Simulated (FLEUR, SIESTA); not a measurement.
A FLEUR input for a self-consistent single point of Na3PS4 (P1, 8 atoms in the cell) (DFT, LDA (Vosko-Wilk-Nusair), all-electron FLAPW (FLEUR), scalar-relativistic valence):

Input of the input generator:

```
Na3PS4
&input film=f /
-0.5773502692 0.5773502692 0.5773502692
0.5773502692 -0.5773502692 0.5773502692
0.5773502692 0.5773502692 -0.5773502692
11.3685785551
1.0 1.0 1.0

8
11 -0.0139010000 0.4881430000 0.5080410000
11 0.4979430000 0.0076350000 0.5063580000
11 0.5005030000 0.5110780000 -0.0048130000
15 0.0106940000 0.0047380000 0.0148290000
16 0.3511130000 0.0039770000 0.0012490000
16 -0.0153660000 -0.0171540000 0.3308520000
16 0.0111320000 0.3458260000 -0.0153790000
16 0.6578810000 0.6557580000 0.6588630000

&comp jspins=1 /
&exco xctyp='vwn' /
&kpt div1=3 div2=3 div3=3 /
&end /
```

```xml
<?xml version="1.0" encoding="UTF-8" standalone="no"?>
<fleurInput fleurInputVersion="0.39">
   <comment>
      Na3PS4                                                                                              
   </comment>
   <calculationSetup>
      <cutoffs Kmax="4.5" Gmax="13.5" GmaxXC="13.5" numbands="0"/>
      <scfLoop itmax="80" minDistance="0.00001" maxIterBroyd="15" imix="Anderson" alpha="0.05" precondParam="0.0" spinf="2.0"/>
      <coreElectrons ctail="T" frcor="F" kcrel="0" coretail_lmax="0"/>
      <xcFunctional name="vwn" relativisticCorrections="F"/>
      <magnetism jspins="1"/>
      <soc l_soc="F" theta="0.0" phi="0.0" spav="F"/>
      <expertModes spex="0" secvar="F"/>
      <geometryOptimization l_f="T" forcealpha="1.0" forcemix="BFGS" epsdisp="0.00001" epsforce="0.00001"/>
      <ldaU l_linMix="F" mixParam="0.05" spinf="1.0"/>
   </calculationSetup>
   <cell>
      <bzIntegration valenceElectrons="56.0" mode="hist" fermiSmearingEnergy="0.0001">
         <kPointListSelection listName="default-1"/>
         <!-- k-points included here -->
         <xi:include xmlns:xi="http://www.w3.org/2001/XInclude" href="kpts.xml"> </xi:include>
      </bzIntegration>
      <!-- symmetry operations included here -->
      <xi:include xmlns:xi="http://www.w3.org/2001/XInclude" href="sym.xml"> </xi:include>
      <bulkLattice scale="1.0">
         <bravaisMatrix>
            <row-1>   -6.5636518892083311     6.5636518892083311     6.5636518892083311</row-1>
            <row-2>    6.5636518892083311    -6.5636518892083311     6.5636518892083311</row-2>
            <row-3>    6.5636518892083311     6.5636518892083311    -6.5636518892083311</row-3>
         </bravaisMatrix>
      </bulkLattice>
   </cell>
   <atomSpecies>
      <species name="Sodium (Na)" element="Na" atomicNumber="11">
         <mtSphere radius="2.68" gridPoints="925" logIncrement="0.012"/>
         <atomicCutoffs lmax="10" lnonsphr="8"/>
         <electronConfig flipSpins="F">
            <coreConfig>(1s1/2)</coreConfig>
            <valenceConfig>(2s1/2) (2p1/2) (2p3/2) (3s1/2)</valenceConfig>
            <stateOccupation state="(3s1/2)" spinUp="0.5" spinDown="0.5"/>
         </electronConfig>
         <energyParameters s="3" p="3" d="3" f="4"/>
         <lo type="SCLO" l="0" n="2" eDeriv="0"/>
         <lo type="SCLO" l="1" n="2" eDeriv="0"/>
      </species>
      <species name="Phosphorous (P)" element="P" atomicNumber="15">
         <mtSphere radius="1.76" gridPoints="609" logIncrement="0.019"/>
         <atomicCutoffs lmax="8" lnonsphr="6"/>
         <electronConfig flipSpins="F">
            <coreConfig>(1s1/2) (2s1/2) (2p1/2) (2p3/2)</coreConfig>
            <valenceConfig>(3s1/2) (3p1/2) (3p3/2)</valenceConfig>
            <stateOccupation state="(3p1/2)" spinUp="0.5" spinDown="0.5"/>
            <stateOccupation state="(3p3/2)" spinUp="1.0" spinDown="1.0"/>
         </electronConfig>
         <energyParameters s="3" p="3" d="3" f="4"/>
      </species>
      <species name="Sulfur (S)" element="S" atomicNumber="16">
         <mtSphere radius="1.76" gridPoints="609" logIncrement="0.019"/>
         <atomicCutoffs lmax="8" lnonsphr="6"/>
         <electronConfig flipSpins="F">
            <coreConfig>(1s1/2) (2s1/2) (2p1/2) (2p3/2)</coreConfig>
            <valenceConfig>(3s1/2) (3p1/2) (3p3/2)</valenceConfig>
            <stateOccupation state="(3p1/2)" spinUp="0.6666666666667" spinDown="0.6666666666667"/>
            <stateOccupation state="(3p3/2)" spinUp="1.3333333333333" spinDown="1.3333333333333"/>
         </electronConfig>
         <energyParameters s="3" p="3" d="3" f="4"/>
      </species>
   </atomSpecies>
   <atomGroups>
      <atomGroup species="Sodium (Na)">
         <relPos label="                   1">-.0139010000 .4881430000 -.4919590000</relPos>
         <force calculate="T" relaxXYZ="TTT"/>
      </atomGroup>
      <atomGroup species="Sodium (Na)">
         <relPos label="                   2">.4979430000 .0076350000 -.4936420000</relPos>
         <force calculate="T" relaxXYZ="TTT"/>
      </atomGroup>
      <atomGroup species="Sodium (Na)">
         <relPos label="                   3">-.4994970000 -.4889220000 -.0048130000</relPos>
         <force calculate="T" relaxXYZ="TTT"/>
      </atomGroup>
      <atomGroup species="Phosphorous (P)">
         <relPos label="                   4">.0106940000 .0047380000 .0148290000</relPos>
         <force calculate="T" relaxXYZ="TTT"/>
      </atomGroup>
      <atomGroup species="Sulfur (S)">
         <relPos label="                   5">.3511130000 .0039770000 .0012490000</relPos>
         <force calculate="T" relaxXYZ="TTT"/>
      </atomGroup>
      <atomGroup species="Sulfur (S)">
         <relPos label="                   6">-.0153660000 -.0171540000 .3308520000</relPos>
         <force calculate="T" relaxXYZ="TTT"/>
      </atomGroup>
      <atomGroup species="Sulfur (S)">
         <relPos label="                   7">.0111320000 .3458260000 -.0153790000</relPos>
         <force calculate="T" relaxXYZ="TTT"/>
      </atomGroup>
      <atomGroup species="Sulfur (S)">
         <relPos label="                   8">-.3421190000 -.3442420000 -.3411370000</relPos>
         <force calculate="T" relaxXYZ="TTT"/>
      </atomGroup>
   </atomGroups>
   <output dos="F" band="F" slice="F">
      <checks vchk="F" cdinf="F"/>
      <bandDOS minEnergy="-.5*Htr" maxEnergy="0.5*Htr" sigma="0.015" storeEVData="T"/>
      <vacuumDOS vacdos="F" integ="F" star="F" nstars="0" locx1="0.0" locy1="0.0" locx2="0.0" locy2="0.0" nstm="0" tworkf="0.0"/>
      <unfoldingBand unfoldBand="F" supercellX="1" supercellY="1" supercellZ="1"/>
      <plotting iplot="0" polar="F">
         <plot TwoD="T" vec1="  1.0  0.0  0.0" vec2="  0.0  1.0  0.0" vec3="  0.0  0.0  1.0" zero="  0.0  0.0  0.0" file="plot"/>
      </plotting>
      <chargeDensitySlicing numkpt="0" minEigenval="0.0" maxEigenval="0.0" nnne="0" pallst="F"/>
      <specialOutput eonly="F"/>
      <magneticCircularDichroism mcd="F" energyLo="-10.0" energyUp="0.0"/>
   </output>
  <!-- We include the file relax.xml here to enable relaxations (see documentation) -->
  <xi:include xmlns:xi="http://www.w3.org/2001/XInclude" href="relax.xml"> <xi:fallback/> </xi:include>
</fleurInput>
```

### Question
Write the same calculation as an input for SIESTA.

### Answer
This is the input that was run; spellings and numerical settings could be chosen otherwise.

```
# files in the folder: Na.psml P.psml S.psml (PseudoDojo LDA standard)
SystemName  Na3PS4
SystemLabel siesta

NumberOfAtoms                8
NumberOfSpecies              3
%block ChemicalSpeciesLabel
  1 11 Na
  2 15 P
  3 16 S
%endblock ChemicalSpeciesLabel
LatticeConstant              1.0 Bohr
%block LatticeVectors
    -6.563651889    6.563651889    6.563651889
     6.563651889   -6.563651889    6.563651889
     6.563651889    6.563651889   -6.563651889
%endblock LatticeVectors
AtomicCoordinatesFormat      Bohr
%block AtomicCoordinatesAndAtomicSpecies
     6.629846318    0.039362220   -0.221844870  1
     0.105346613    6.541768674   -0.005119648  1
     0.037819762   -0.101001475    6.671256398  1
     0.058239283    0.136425505    0.003957882  2
    -2.270281861    2.286677863    2.322489148  3
     2.159861545    2.183333164   -2.385047314  3
     2.095872503   -2.297757308    2.443890453  3
     4.310612742    4.338482008    4.297721729  3
%endblock AtomicCoordinatesAndAtomicSpecies

XC.functional                LDA
XC.authors                   PW92
PAO.BasisSize                DZP
PAO.EnergyShift              0.01 Ry
MeshCutoff                   400 Ry
%block kgrid.MonkhorstPack
    3   0   0  0.0
    0   3   0  0.0
    0   0   3  0.0
%endblock kgrid.MonkhorstPack
OccupationFunction           FD
ElectronicTemperature        10 K

MaxSCFIterations             150
SCF.Mixer.Method             Pulay
SCF.Mixer.Weight             0.2
SCF.Mixer.History            6
SCF.DM.Tolerance             1.0E-05
Diag.ParallelOverK           true
WriteForces                  true
```

Basis, cutoffs, solver keys and any potentials are the target program's own. This input uses DFT, LDA PW92, numerical atomic orbitals DZP, PseudoDojo LDA standard norm-conserving potentials (rewritten from UPF to PSML). LDA parametrisations can differ slightly between programs.

The starting cell comes from a database of computed structures (which also holds hypothetical and non-ambient phases and stackings), without a prior relaxation at this level. Its atoms were displaced at random from the sites of space group no. 217.
